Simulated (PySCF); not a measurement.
Gas-phase reaction: HCl + c-Si3H6 → SiHCl + 2 SiH3

Energies from PySCF, thermal terms from the rigid-rotor harmonic-oscillator model, ideal gas at 1 bar. † marks an energy on the PBE0/def2-TZVP geometry and frequencies; other levels use their own. 6-31G* has spherical d functions here. Open shells (unrestricted): SiH3 (multiplicity 2); the rest are closed-shell singlets. B3LYP is the form with VWN-RPA correlation. c-Si3H6, SiHCl: computed as isolated molecules; such fragments, hydroxides, amides, oligomers or adducts are transient or little studied in the gas.

B3LYP/6-31G* gives ΔH°(298 K) = 238 kJ.

Task: What do LDA/def2-TZVP†, HF/6-31G*, PBE/def2-TZVP† give?

Result: LDA/def2-TZVP†: 354 kJ; HF/6-31G*: 141 kJ; PBE/def2-TZVP†: 288 kJ. For scale, ΔH°(298 K) is 238 kJ at this level, 273 kJ at ωB97M-V/def2-TZVP†, and runs from 97 to 354 kJ over the 20 levels computed († marks an energy on the PBE0/def2-TZVP geometry).
